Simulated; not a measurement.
# A hypothetical structure for RbFeBrF2

Starting from a made-up structure for RbFeBrF2, the aim is the relaxed cell, its shortest contacts and, where a second run follows, its electronic structure.

Calculated with an electronic-structure code; DFT, PBE, plane-wave PAW, files of the set soft_1, scalar-relativistic, ferromagnetic start, cell and ions relaxed at zero pressure; PAW set soft_1, in the first sound run; inputs show where later runs differ.

### 1. Starting point

The structure is monoclinic, space group Pm (No. 6). The conventional cell has a = 4.550 Å, b = 4.494 Å, c = 4.566 Å, α = 90.00°, β = 91.01°, γ = 90.00°. Rb has 8 F at 3.14 to 3.26 Å and 4 Br at 3.15 to 3.32 Å nearest. Nearest to Br lie 2 Fe at 2.25 Å and 4 Rb at 3.15 to 3.32 Å. Fe has 4 F at 2.23 to 2.32 Å and 2 Br at 2.25 Å nearest. Nearest to F lie 2 Fe at 2.28 Å and 4 Rb at 3.20 Å. Nearest to F lie 2 Fe at 2.23 to 2.32 Å and 4 Rb at 3.14 to 3.26 Å. Farther neighbours and most contacts between anions are not listed.

### 2. Relaxation of the guess

The guess takes its coordinates from another compound and its volume from a rule, so the cell and any free coordinates are relaxed together.

Contents of input.yaml:

```yaml
crystal:
  lattice:
    - [4.55, 0.0, 0.0]
    - [0.0, 4.494, 0.0]
    - [-0.080484483, 0.0, 4.565290598]
  atoms:
    - { symbol: Rb, position: [0.0193, 0.0, 0.9909] }
    - { symbol: Br, position: [0.5166, 0.0, 0.5085] }
    - { symbol: Fe, position: [0.5097, 0.5, 0.5063], spin: 3.0 }
    - { symbol: F, position: [0.5202, 0.5, 0.0068] }
    - { symbol: F, position: [0.0189, 0.5, 0.5094] }
magnetization:
  spin_polarized: true
kpoints:
  mp_grid: { grid: [6, 6, 6] }
scf:
  occupations: { method: fermi_dirac, width: 0.05 }
hamiltonian:
  xc: pbe
  pseudopotentials: { kind: paw, paw: { folder: soft_1 } }
relax:
  f_tol: 0.015
  max_steps: 70
  cell: {}
output:
  forces: true
  stress: true
```

Command:

```
dft run input.yaml --threads 4 --pin off --max-ram 8192MiB --backend cpu --events-out ev --progress --plain --runs-dir out
```

Numbers of over 12 decimals in the logs are rounded to 6 here.

Output:

```text
Engine: dft, aarch64-unknown-linux-gnu
Pseudopotentials: kind: paw
Pseudopotential: Rb, paw, valence charge 9, recommended cutoff 420 eV (normal), soft_1/Rb.paw
Pseudopotential: Br, paw, valence charge 7, recommended cutoff 420 eV (normal), soft_1/Br.paw
Pseudopotential: Fe, paw, valence charge 16, recommended cutoff 420 eV (normal), soft_1/Fe.paw
Pseudopotential: F, paw, valence charge 7, recommended cutoff 420 eV (normal), soft_1/F.paw
Functional definition: PBE
  parameter kappa = 0.804
  parameter beta = 0.066725
  exchange = pbe_x(kappa = kappa, mu = beta*pi^2/3)
  correlation = pbe_c(beta = beta)
Crystal: 5 atoms, lattice volume = 93.350 Å³
Basis set: ecut = 420 eV, 1823 PW (Γ), exchange–correlation on 64×64×64 points (8 copies of the dense FFT grid, shifted against one another)
Bands: 30, of which v1, the nominal top of the filled ones, is band 23 counted from 1 (22 counted from 0)
Symmetry: 2 space group operations
Space group: Pm (ITA 6), of the structure as read, at distance tolerance 4.5e-5 Å
Magnetic group: BNS 6.18 (UNI 25), of the structure as read, at distance tolerance 4.5e-5 Å
k-points: 80 of 216 (time reversal used)
Non-local potential: Rb, projectors of the file, l = 0: 3, l = 1: 2, l = 2: 2
Non-local potential: Br, projectors of the file, l = 0: 2, l = 1: 2, l = 2: 2
Non-local potential: Fe, projectors of the file, l = 0: 3, l = 1: 2, l = 2: 3, l = 3: 1
Non-local potential: F, projectors of the file, l = 0: 2, l = 1: 2, l = 2: 1
PAW form: soft (Blöchl's): semilocal exchange-correlation on the pseudo side does not see the compensation charge
PAW one-centre angular grid: Rb, 110 points (default); XC on 64 Gauss nodes
PAW one-centre angular grid: Br, 110 points (default); XC on 64 Gauss nodes
PAW one-centre angular grid: Fe, 590 points (default); XC on 64 Gauss nodes
PAW one-centre angular grid: F, 110 points (default); XC on 64 Gauss nodes
Initial density: superposition of atomic densities (chi_scale 0.1, normalization cell, long waves kept (reshape's long-wave potential 0.01 eV rms))
Starting moments: Σ|m| = 3 μB on 1 of 5 sites
Initial wavefunctions: pseudopotential atomic-orbital guess
Functional: x = pbe(κ = 0.804, μ = 0.219515), c = pbe(β = 0.066725)
SCF iter   1: F=—  HF=-12156.708281 eV  |F-HF|=—  |Δ(HF+E_count)|=         —  Δρ=1.67e-1 (↑1.35e-1 ↓1.67e-1)  dr2=8.32e1  dr2_m=3.18e-1  M=2.984 μB ∫|m|=2.984 μB  β_m=0.30  ethr=3.10e-3  ⟨swp⟩=7.2  Hψ=22066  notcnv=0
Mixer restart at iter 1: flushing history
preconditioner: auto → Kerker (q_TF=auto, 2.425 Å⁻¹)  [metal: Δε(μ)=0.003 eV  Ē_g=11.181 eV  σ=0.050 eV  W_gap=0.01  n_scr=26 (ndim 8)  ℏωp=23.1 eV  f_vac=0.009  D(μ)=8.02/eV (n_scr^D=92)]
spin=Collinear: Kerker preconditioning applied to the charge; magnetization (m = ρ↑ − ρ↓) channel mixes plain (no charge-response kernel on spin).
SCF iter   2: F=—  HF=-12150.790077 eV  |F-HF|=—  |Δ(HF+E_count)|=    5.92e0  Δρ=3.16e-2 (↑2.84e-2 ↓3.16e-2)  dr2=2.44e0  dr2_m=3.51e-1  M=3.442 μB ∫|m|=3.443 μB  β_m=0.30  ethr=3.10e-3  ⟨swp⟩=4.0  Hψ=13435  notcnv=0  defer=175
SCF iter   3: F=—  HF=-12150.400858 eV  |F-HF|=—  |Δ(HF+E_count)|=   3.89e-1  Δρ=2.51e-2 (↑2.51e-2 ↓2.51e-2)  dr2=1.54e0  dr2_m=2.93e-1  M=3.565 μB ∫|m|=3.567 μB  β_m=0.65  ethr=3.10e-3  ⟨swp⟩=2.1  Hψ=6985  notcnv=0  defer=169
SCF iter   4: F=—  HF=-12150.203758 eV  |F-HF|=—  |Δ(HF+E_count)|=   1.97e-1  Δρ=1.83e-2 (↑7.72e-3 ↓1.83e-2)  dr2=5.65e-1  dr2_m=4.18e-2  M=3.945 μB ∫|m|=3.952 μB  β_m=0.66  ethr=3.10e-3  ⟨swp⟩=3.1  Hψ=10123  notcnv=0  defer=170
SCF iter   5: F=—  HF=-12150.181894 eV  |F-HF|=—  |Δ(HF+E_count)|=   2.19e-2  Δρ=7.57e-3 (↑4.89e-3 ↓7.57e-3)  dr2=1.39e-1  dr2_m=1.16e-2  M=3.990 μB ∫|m|=3.999 μB  β_m=0.80  ethr=1.23e-3  ⟨swp⟩=2.9  Hψ=9790  notcnv=0  defer=174
SCF iter   6: F=—  HF=-12150.155487 eV  |F-HF|=—  |Δ(HF+E_count)|=         —  Δρ=1.63e-3 (↑1.59e-3 ↓1.63e-3)  dr2=2.33e-2  dr2_m=1.18e-4  M=3.996 μB ∫|m|=4.003 μB  β_m=0.80  ethr=3.02e-4  ⟨swp⟩=3.0  Hψ=8491  notcnv=0  defer=184
Mixer restart at iter 6: flushing history
SCF iter   7: F=—  HF=-12150.155123 eV  |F-HF|=—  |Δ(HF+E_count)|=   3.64e-4  Δρ=1.47e-3 (↑1.25e-3 ↓1.47e-3)  dr2=1.13e-2  dr2_m=7.01e-5  M=3.994 μB ∫|m|=4.001 μB  β_m=0.90  ethr=5.07e-5  ⟨swp⟩=1.9  Hψ=6273  notcnv=0  defer=183
SCF iter   8: F=—  HF=-12150.156168 eV  |F-HF|=—  |Δ(HF+E_count)|=         —  Δρ=1.71e-3 (↑1.71e-3 ↓1.18e-3)  dr2=6.62e-3  dr2_m=1.15e-4  M=3.994 μB ∫|m|=4.000 μB  β_m=0.90  ethr=2.46e-5  ⟨swp⟩=2.1  Hψ=9362  notcnv=0  defer=184
Mixer restart at iter 8: flushing history
SCF iter   9: F=—  HF=-12150.156942 eV  |F-HF|=—  |Δ(HF+E_count)|=   7.74e-4  Δρ=1.75e-3 (↑1.75e-3 ↓1.40e-3)  dr2=6.20e-3  dr2_m=5.58e-5  M=3.993 μB ∫|m|=4.000 μB  β_m=0.65  ethr=1.44e-5  ⟨swp⟩=2.1  Hψ=9457  notcnv=0  defer=182
SCF iter  10: F=—  HF=-12150.154463 eV  |F-HF|=—  |Δ(HF+E_count)|=   2.48e-3  Δρ=2.94e-4 (↑2.94e-4 ↓2.84e-4)  dr2=1.06e-3  dr2_m=3.09e-6  M=3.993 μB ∫|m|=4.000 μB  β_m=0.84  ethr=1.35e-5  ⟨swp⟩=2.0  Hψ=9989  notcnv=0  defer=182
SCF iter  11: F=—  HF=-12150.154410 eV  |F-HF|=—  |Δ(HF+E_count)|=   5.34e-5  Δρ=2.40e-4 (↑2.40e-4 ↓2.33e-4)  dr2=1.51e-4  dr2_m=1.65e-7  M=3.993 μB ∫|m|=4.000 μB  β_m=0.72  ethr=2.30e-6  ⟨swp⟩=2.1  Hψ=7292  notcnv=0  defer=182
SCF iter  12: F=—  HF=-12150.154400 eV  |F-HF|=—  |Δ(HF+E_count)|=   9.60e-6  Δρ=2.87e-5 (↑2.87e-5 ↓2.51e-5)  dr2=4.87e-6  dr2_m=5.84e-8  M=3.993 μB ∫|m|=4.000 μB  β_m=0.86  ethr=3.28e-7  ⟨swp⟩=2.0  Hψ=7813  notcnv=0  defer=182
SCF iter  13: F=—  HF=-12150.154289 eV  |F-HF|=—  |Δ(HF+E_count)|=   1.11e-4  Δρ=2.10e-5 (↑1.51e-5 ↓2.10e-5)  dr2=1.76e-6  dr2_m=4.66e-8  M=3.993 μB ∫|m|=4.000 μB  β_m=0.93  ethr=1.06e-8  ⟨swp⟩=2.0  Hψ=8577  notcnv=0  defer=182
SCF iter  14: F=—  HF=-12150.154290 eV  |F-HF|=—  |Δ(HF+E_count)|=   7.17e-7  Δρ=7.29e-6 (↑7.29e-6 ↓6.84e-6)  dr2=4.35e-7  dr2_m=1.11e-9  M=3.993 μB ∫|m|=4.000 μB  β_m=0.96  ethr=3.82e-9  ⟨swp⟩=2.2  Hψ=6878  notcnv=0  defer=182
SCF iter  15: F=—  HF=-12150.154290 eV  |F-HF|=—  |Δ(HF+E_count)|=   6.48e-8  Δρ=8.14e-6 (↑4.84e-6 ↓8.14e-6)  dr2=1.32e-7  dr2_m=6.46e-9  M=3.993 μB ∫|m|=4.000 μB  β_m=0.98  ethr=9.46e-10  ⟨swp⟩=2.0  Hψ=7095  notcnv=0  defer=182
SCF iter  16: F=—  HF=-12150.154290 eV  |F-HF|=—  |Δ(HF+E_count)|=   1.98e-8  Δρ=4.69e-6 (↑3.99e-6 ↓4.69e-6)  dr2=4.50e-8  dr2_m=1.55e-9  M=3.993 μB ∫|m|=4.000 μB  β_m=0.94  ethr=2.86e-10  ⟨swp⟩=2.0  Hψ=7662  notcnv=0  defer=182
[...]
relax step  40: F+E_penalty+E_count = -12151.14189170 eV  Δ(F+E_penalty+E_count) = -6.940e-4 eV  max|allowed force component| = 1.409e-2 eV/Å  Δτ_max = 0.0131 Å  P = -0.014 GPa  Ω = 115.858 Å³  energy of the carried Pulay correction = -1.313e-3 eV  (9 SCF iters, dr2 threshold 4.24e-7 eV, accepted)
relax step  41: F+E_penalty+E_count = -12151.14562260 eV  Δ(F+E_penalty+E_count) = -3.731e-3 eV  max|allowed force component| = 1.357e-2 eV/Å  Δτ_max = 0.0000 Å  P = +0.022 GPa  Ω = 115.858 Å³  stress off target by 1.66e-1 GPa  SCF on the basis re-selected at this cell (its energy is not comparable with the rows above)  (11 SCF iters)
relax step  42: F+E_penalty+E_count = -12151.14617830 eV  Δ(F+E_penalty+E_count) = -5.557e-4 eV  max|allowed force component| = 2.745e-3 eV/Å  Δτ_max = 0.0066 Å  P = +0.008 GPa  Ω = 116.056 Å³  energy of the carried Pulay correction = -2.020e-4 eV  (8 SCF iters, dr2 threshold 6.92e-8 eV, accepted)
relax step  43: F+E_penalty+E_count = -12151.14619175 eV  Δ(F+E_penalty+E_count) = -1.344e-5 eV  max|allowed force component| = 1.506e-3 eV/Å  Δτ_max = 0.0038 Å  P = +0.007 GPa  Ω = 116.143 Å³  energy of the carried Pulay correction = -2.958e-4 eV  (10 SCF iters, dr2 threshold 8.52e-9 eV, accepted)
iter 1 solved again at ethr=2.90e-7 eV; its pass at ethr=3.10e-3 eV (dr2=1.33e-4 eV) is discarded
SCF iter   1: F=—  HF=-12151.146550 eV  |F-HF|=—  |Δ(HF+E_count)|=         —  Δρ=3.78e-5 (↑3.19e-5 ↓3.78e-5)  dr2=5.58e-7  dr2_m=1.33e-7  M=4.000 μB ∫|m|=4.020 μB  β_m=0.65  ethr=2.90e-7  ⟨swp⟩=3.6  Hψ=35350  notcnv=0
preconditioner: auto → none  [metal: Δε(μ)=0.061 eV  Ē_g=10.193 eV  σ=0.050 eV  W_gap=0.28  n_scr=16 (ndim 8)  ℏωp=19.5 eV  f_vac=0.160  D(μ)=2.67/eV (n_scr^D=16)]
SCF iter   2: F=—  HF=-12151.146645 eV  |F-HF|=—  |Δ(HF+E_count)|=   9.49e-5  Δρ=1.35e-5 (↑1.14e-5 ↓1.35e-5)  dr2=1.42e-7  dr2_m=1.68e-8  M=4.000 μB ∫|m|=4.020 μB  β_m=0.55  ethr=1.21e-9  ⟨swp⟩=2.5  Hψ=8632  notcnv=0
SCF iter   3: F=—  HF=-12151.146656 eV  |F-HF|=—  |Δ(HF+E_count)|=   1.08e-5  Δρ=6.79e-6 (↑5.98e-6 ↓6.79e-6)  dr2=4.13e-8  dr2_m=4.95e-9  M=4.000 μB ∫|m|=4.020 μB  β_m=0.52  ethr=3.08e-10  ⟨swp⟩=2.0  Hψ=7704  notcnv=0
SCF iter   4: F=—  HF=-12151.146659 eV  |F-HF|=—  |Δ(HF+E_count)|=   2.73e-6  Δρ=2.16e-6 (↑7.61e-7 ↓2.16e-6)  dr2=2.02e-9  dr2_m=1.19e-9  M=4.000 μB ∫|m|=4.020 μB  β_m=0.76  ethr=8.98e-11  ⟨swp⟩=2.0  Hψ=7667  notcnv=0
SCF iter   5: F=—  HF=-12151.146668 eV  |F-HF|=—  |Δ(HF+E_count)|=   8.81e-6  Δρ=2.07e-6 (↑1.58e-6 ↓2.07e-6)  dr2=8.15e-9  dr2_m=6.50e-10  M=4.000 μB ∫|m|=4.020 μB  β_m=0.76  ethr=4.40e-12  ⟨swp⟩=3.0  Hψ=10364  notcnv=0
SCF iter   6: F=—  HF=-12151.146668 eV  |F-HF|=—  |Δ(HF+E_count)|=   2.28e-9  Δρ=9.79e-7 (↑2.66e-7 ↓9.79e-7)  dr2=3.86e-10  dr2_m=2.85e-10  M=4.000 μB ∫|m|=4.020 μB  β_m=0.88  ethr=4.40e-12  ⟨swp⟩=2.4  Hψ=7824  notcnv=0
SCF iter   7: F=—  HF=-12151.146668 eV  |F-HF|=—  |Δ(HF+E_count)|=   2.40e-9  Δρ=6.43e-7 (↑2.23e-7 ↓6.43e-7)  dr2=2.91e-10  dr2_m=1.14e-10  M=4.000 μB ∫|m|=4.020 μB  β_m=0.94  ethr=1.00e-12  ⟨swp⟩=2.0  Hψ=8571  notcnv=0
SCF iter   8: F=—  HF=-12151.146668 eV  |F-HF|=—  |Δ(HF+E_count)|=  1.84e-10  Δρ=5.12e-7 (↑2.42e-7 ↓5.12e-7)  dr2=3.14e-10  dr2_m=6.88e-11  M=4.000 μB ∫|m|=4.020 μB  β_m=0.97  ethr=1.00e-12  ⟨swp⟩=2.0  Hψ=8582  notcnv=0
SCF iter   9: F=—  HF=-12151.146668 eV  |F-HF|=—  |Δ(HF+E_count)|=  8.11e-10  Δρ=4.45e-7 (↑3.61e-7 ↓4.45e-7)  dr2=3.74e-10  dr2_m=5.24e-11  M=4.000 μB ∫|m|=4.020 μB  β_m=0.89  ethr=1.00e-12  ⟨swp⟩=2.0  Hψ=8606  notcnv=0
SCF iter  10: F=—  HF=-12151.146668 eV  |F-HF|=—  |Δ(HF+E_count)|=  1.66e-10  Δρ=3.19e-7 (↑1.67e-7 ↓3.19e-7)  dr2=1.27e-10  dr2_m=2.80e-11  M=4.000 μB ∫|m|=4.020 μB  β_m=0.84  ethr=1.00e-12  ⟨swp⟩=2.0  Hψ=8606  notcnv=0
SCF iter  11: F=—  HF=-12151.146668 eV  |F-HF|=—  |Δ(HF+E_count)|=  2.82e-10  Δρ=2.12e-7 (↑1.19e-7 ↓2.12e-7)  dr2=7.49e-11  dr2_m=1.07e-11  M=4.000 μB ∫|m|=4.020 μB  β_m=0.81  ethr=1.00e-12  ⟨swp⟩=2.0  Hψ=8412  notcnv=0
SCF iter  12: F=—  HF=-12151.146668 eV  |F-HF|=—  |Δ(HF+E_count)|=  1.11e-10  Δρ=1.41e-7 (↑7.13e-8 ↓1.41e-7)  dr2=2.96e-11  dr2_m=6.29e-12  M=4.000 μB ∫|m|=4.020 μB  β_m=0.80  ethr=1.00e-12  ⟨swp⟩=2.3  Hψ=8114  notcnv=0
SCF iter  13: F=-12151.146668 eV  HF=-12151.146668 eV  |F-HF|=3.64e-12  |Δ(HF+E_count)|=  8.91e-11  Δρ=1.15e-7 (↑4.68e-8 ↓1.15e-7)  dr2=1.08e-11  dr2_m=4.15e-12  M=4.000 μB ∫|m|=4.020 μB  ethr=1.00e-12  ⟨swp⟩=2.7  Hψ=16033  notcnv=0
SCF 44 converged in 13 iterations: F = -12151.146668 eV  dr2 = 1.08e-11
relax step  44: F+E_penalty+E_count = -12151.14666762 eV  Δ(F+E_penalty+E_count) = -4.759e-4 eV  max|allowed force component| = 1.433e-3 eV/Å  Δτ_max = 0.0000 Å  P = +0.010 GPa  Ω = 116.143 Å³  stress off target by 3.12e-2 GPa  SCF on the basis re-selected at this cell (its energy is not comparable with the rows above)  (13 SCF iters)
basis re-selected at this cell: Δ(F+E_penalty+E_count) = -4.759e-4 eV, ΔP = +0.003 GPa vs the last step (what re-selecting the basis moved, of the pressure what is left beyond the Pulay correction that the steps carried, after the strain that the cell walked since its last selection, with what the two solves' SCF thresholds leave and, on support functions, any second-order correction that the steps lacked; it is no m [...]
SCF converged after 13 iterations
Magnetization: 4.0000 μB (25.0000 up, 21.0000 down)
Absolute magnetization: 4.0198 μB (∫|ρ↑−ρ↓|, with the PAW one-centre terms)
Spin contamination: 0.0113 ħ² per cell (⟨S²⟩ above its minimum at these occupations)
Per-site moments (μB) at R_I (Å): [(0.00043765, 1.223227), (0.086805, 1.038475), (3.238275, 0.818532), (0.107869, 0.846982), (0.074924, 0.818532)]
Free energy (F): -12151.146668 eV
Harris-Foulkes:  -12151.146668 eV  (|F-HF|=3.64e-12)
Internal energy: -12151.123813 eV  (E = F + TS)
E sigma→0 (E₀):  -12151.135240 eV
Entropy (-TS):   -0.022855 eV (-4.571 meV/atom)
Fermi energy:    5.329682 eV
--- Per-component energies (eV) ---
  E_band       = -607.064923
  E_kinetic    = 1028.841613
  E_local      = -6599.283258  (includes V_loc(G=0)·N_el)
  E_nonlocal   = 712.244057
  E_hartree    = 2672.299480
  E_xc         = -582.393007
  E_vxc        = -573.189244  (∫ρ·V_xc dr)
  E_paw        = -6731.114272  (= ΣΔE_a)
  E_vpaw       = -520.277272  (= ΣTr[D̂ρ^β])
  E_aug_tail   = 0.000196  (compensation charges beyond the density's cutoff)
  E_ewald      = -2651.718621
  E_smearing   = -0.022855  (= −TS)
  E_closure    = -0.000000  (closes the sum)
  Σ components = -12151.146668   (vs F -12151.146668, Δ=0.00e0)
--- Forces (eV/Å), atoms counted from 1 ---
  atom   1  Rb    -0.00059049    -0.00000000    -0.00005860
  atom   2  Br     0.00094905    -0.00000000    -0.00075880
  atom   3  Fe    -0.00138027     0.00000000    -0.00044375
  atom   4  F      0.00126963     0.00000000     0.00142918
  atom   5  F     -0.00021053     0.00000000    -0.00018879
  max |Σ_I F_I| component: 3.74e-5 eV/Å
--- Stress (GPa, compression-positive) ---
        0.031202       0.000000      -0.000730
        0.000000      -0.007929       0.000000
       -0.000729       0.000000       0.005613
  P = ⅓ Tr σ = 0.0096 GPa (0.096 kbar)
--- Relaxed structure (39 steps of the walk, 36 accepted, 5 SCFs on fresh bases) ---
  F+E_penalty+E_count = -12151.14666762 eV   max|allowed force component| = 1.433e-3 eV/Å   (the final SCF, on the basis selected at the relaxed cell)
  cell:  # Å, volume = 116.1432 Å³
    - [6.725900, -2.466999205212402e-17, 0.074069]
    - [-2.4366361380713264e-17, 4.220129, 1.5496328500328485e-16]
    - [-0.044656, 1.5785793103226716e-16, 4.091338]
  atoms:
    - { symbol: Rb, position: [0.057351, -4.5669369367984476e-18, 1.004398] }
    - { symbol: Br, position: [0.615238, 1.361368046896434e-18, 0.504476] }
    - { symbol: Fe, position: [0.411093, 0.5, 0.504327] }
    - { symbol: F, position: [0.384933, 0.5, 0.00431748] }
    - { symbol: F, position: [0.116085, 0.5, 0.504381] }
```

It took 11 min on 4 threads of Arm Neoverse V2, shared host; peak memory 0.71 GiB; 41 min of CPU time.

Step by step (22 of 44):

| step | energy less that of the first step (eV) | largest force component (eV/Å) | pressure (GPa) | volume (Å³) |
| --- | --- | --- | --- | --- |
| 1 | 0.0000 | 0.2578 | 5.21 | 93.35 |
| 3 | -0.4146 | 0.0883 | -0.03 | 99.33 |
| 5 | -0.4994 | 0.2451 | 0.05 | 100.66 |
| 7 | -0.5419 | 0.2454 | 0.12 | 101.53 |
| 9 | -0.6418 | 0.2768 | 0.66 | 104.08 |
| 11 | -0.6772 | 0.0845 | -0.10 | 105.39 |
| 13 | -0.6844 | 0.0444 | -0.11 | 105.72 |
| 15 | -0.6868 | 0.0206 | 0.01 | 105.31 |
| 17 | -0.6871 | 0.0253 | -0.04 | 105.22 |
| 19 | -0.6871 | 0.0026 | 0.00 | 105.22 |
| 21 | -0.8094 | 0.0397 | 0.90 | 106.71 |
| 24 | -0.8802 | 0.0301 | 0.09 | 111.47 |
| 26 | -0.8854 | 0.0646 | -0.08 | 112.58 |
| 28 | -0.8896 | 0.0860 | -0.17 | 111.69 |
| 30 | -0.8906 | 0.0066 | 0.01 | 111.67 |
| 32 | -0.9495 | 0.1027 | 0.01 | 114.13 |
| 34 | -0.9632 | 0.0666 | -0.12 | 115.11 |
| 36 | -0.9647 | 0.0060 | 0.02 | 114.62 |
| 38 | -0.9858 | 0.0143 | 0.04 | 115.52 |
| 40 | -0.9876 | 0.0141 | -0.01 | 115.86 |
| 42 | -0.9919 | 0.0027 | 0.01 | 116.06 |
| 44* | -0.9924 | 0.0014 | 0.01 | 116.14 |

Relaxation steps marked * repeat the geometry before them on a plane-wave basis chosen anew for their cell, so energy and pressure can jump there. Other such steps can lie between the rows shown. Relaxation steps 6, 16, 18 were tried and not accepted.

The run keeps the 2 symmetry operations that it works with, so distortions that break them were not tested.

| cell as run | before | after | change |
| --- | --- | --- | --- |
| a (Å) | 4.550 | 6.726 | +47.8 % |
| b (Å) | 4.494 | 4.220 | -6.1 % |
| c (Å) | 4.566 | 4.092 | -10.4 % |
| β (°) | 91.01 | 89.99 | -1.1 % |
| volume (Å³/atom) | 18.67 | 23.23 | +24.4 % |

The atoms that moved most (Å, as changes of fractional coordinates times the final cell):

| atom | dx | dy | dz | length |
| --- | --- | --- | --- | --- |
| F4 | -0.910 | 0.000 | -0.020 | 0.910 |
| Br2 | 0.664 | 0.000 | -0.009 | 0.664 |
| Fe3 | -0.663 | 0.000 | -0.015 | 0.663 |
| F5 | 0.654 | 0.000 | -0.013 | 0.654 |
| Rb1 | 0.255 | 0.000 | 0.058 | 0.262 |

The relaxed structure:

```cif
data_structure
_symmetry_space_group_name_H-M 'P 1'
_symmetry_Int_Tables_number 1
_cell_length_a 6.7263
_cell_length_b 4.2201
_cell_length_c 4.0916
_cell_angle_alpha 90.000
_cell_angle_beta 89.994
_cell_angle_gamma 90.000
_cell_volume 116.14
loop_
_atom_site_label
_atom_site_type_symbol
_atom_site_fract_x
_atom_site_fract_y
_atom_site_fract_z
_atom_site_occupancy
Rb1 Rb 0.05735 0.00000 0.00440 1
Br2 Br 0.61524 0.00000 0.50448 1
Fe3 Fe 0.41109 0.50000 0.50433 1
F4 F 0.38493 0.50000 0.00432 1
F5 F 0.11608 0.50000 0.50438 1
```

Numbers from this step:

```yaml
free_energy: -12151.1467 eV
energy_at_zero_smearing: -12151.1352 eV
smearing_term_ts: 0.02285 eV
fermi_energy: 5.330 eV
magnetization: 4.000 μB
absolute_magnetization: 4.020 μB
site_moments: 4.38e-4, 0.08680, 3.238, 0.1079, 0.07492 μB
electrons: 46
symmetry_operations: 2
pressure: 0.009629 GPa
```

Site moment by atom:

| atom | site moment (μB) |
| --- | --- |
| Rb1 | 0.00 |
| Br2 | 0.09 |
| Fe3 | 3.24 |
| F4 | 0.11 |
| F5 | 0.07 |

The shortest distance of each pair, which need not be the same contact before and after:

| pair | guess (Å) | relaxed (Å) |
| --- | --- | --- |
| F–Fe | 2.233 | 1.984 |
| Br–Fe | 2.247 | 2.518 |
| F–F | 3.190 | 2.730 |
| F–Rb | 3.144 | 2.965 |
| Br–F | 3.190 | 3.322 |

The relaxation ends with a largest force component of 0.0014 eV/Å and a pressure of 0.01 GPa.

[end of part 1 of 2]

[Logs are printed without paths, hosts, clocks, repeated set-up lines and the standing remarks that a program may print on its own settings, such as how far it seeks lower states.]

[Hosts, paths, dates, database ids (printed as entryN), source tags and the programs' standing remarks are cut or masked in the printed files.]
